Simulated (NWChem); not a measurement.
System meant: CH$_{7}$AlP$_{2}$; SMILES [CH3][Al]([PH2])[PH2]

The following NWChem deck was run.

```
start job
memory heap 200 mb stack 900 mb global 1100 mb
geometry units angstroms noautoz
  Al     0.398726     0.044682    -0.016030
  C      2.352335    -0.091905    -0.008023
  H      2.744966     0.020671    -1.034021
  H      2.705071    -1.064864     0.369530
  H      2.815862     0.702697     0.599217
  P     -0.932406    -1.874660     0.107219
  H     -0.175747    -2.587145    -0.874480
  H     -1.921037    -1.411324    -0.813598
  P     -0.637575     2.131016     0.198679
  H     -1.668021     1.864957    -0.754004
  H      0.230376     2.774261    -0.737612
end
basis spherical
  * library def2-svp
end
dft
  xc b3lyp
  iterations 4
  mulliken
end
task dft energy
```

End of the output:

```
    Atom       Charge   Shell Charges
 -----------   ------   -------------------------------------------------------
    1 Al  13    12.67   2.00  1.94  0.67  0.29  5.81  0.96  0.76  0.25
    2 C    6     6.32   1.96  0.59  0.35  1.89  1.49  0.04
    3 H    1     0.96   0.62  0.27  0.07
    4 H    1     0.96   0.62  0.27  0.07
    5 H    1     0.96   0.62  0.27  0.07
    6 P   15    14.97   2.00  1.95  0.91  0.57  5.81  1.55  2.09  0.10
    7 H    1     1.05   0.63  0.37  0.05
    8 H    1     1.05   0.63  0.37  0.05
    9 P   15    14.97   2.00  1.95  0.91  0.57  5.81  1.55  2.09  0.10
   10 H    1     1.05   0.63  0.37  0.05
   11 H    1     1.05   0.63  0.37  0.05

 center of mass
 --------------
 x =  -0.10381320 y =  -0.00112543 z =   0.05887414

 moments of inertia (a.u.)
 ------------------
         988.119279154957           0.000000000000          -0.000000000000
           0.000000000000         514.451779091810          -0.000000000000
          -0.000000000000          -0.000000000000        1466.126819051101

     Multipole analysis of the density
     ---------------------------------

     L   x y z        total         alpha         beta         nuclear
     -   - - -        -----         -----         ----         -------
     0   0 0 0     -0.000000    -28.000000    -28.000000     56.000000

     1   1 0 0      0.443616      0.221808      0.221808     -0.000000
     1   0 1 0      0.001853      0.000927      0.000927      0.000000
     1   0 0 1     -0.515486     -0.257743     -0.257743     -0.000000

     2   2 0 0    -37.033448   -167.362357   -167.362357    297.691266
     2   1 1 0      0.043542     -0.128513     -0.128513      0.300568
     2   1 0 1      1.202218     -2.473839     -2.473839      6.149896
     2   0 2 0    -40.705131   -274.820435   -274.820435    508.935738
     2   0 1 1      0.014787     -0.010525     -0.010525      0.035837
     2   0 0 2    -35.424649    -26.281957    -26.281957     17.139265

 ------------------------------------------------------------------------
 dft energy failed                                                                                  0
 ------------------------------------------------------------------------
 ------------------------------------------------------------------------
  current input line :
    24: task dft energy
 ------------------------------------------------------------------------
 ------------------------------------------------------------------------
 This type of error is most commonly associated with calculations not reaching convergence criteria
 ------------------------------------------------------------------------
 For more information see the NWChem manual at https://nwchemgit.github.io

0:dft energy failed:Received an Error in Communication
```

Q: Can this run be used? If not, why, and what is the fix?

A: Convergence was not reached. Cause: the SCF was allowed too few iterations. This input runs:
```
start job
memory heap 200 mb stack 900 mb global 1100 mb
geometry units angstroms noautoz
  Al     0.398726     0.044682    -0.016030
  C      2.352335    -0.091905    -0.008023
  H      2.744966     0.020671    -1.034021
  H      2.705071    -1.064864     0.369530
  H      2.815862     0.702697     0.599217
  P     -0.932406    -1.874660     0.107219
  H     -0.175747    -2.587145    -0.874480
  H     -1.921037    -1.411324    -0.813598
  P     -0.637575     2.131016     0.198679
  H     -1.668021     1.864957    -0.754004
  H      0.230376     2.774261    -0.737612
end
basis spherical
  * library def2-svp
end
dft
  xc b3lyp
  iterations 150
  mulliken
end
task dft energy
```
It converges to -967.21683 Ha (B3LYP/def2-SVP).
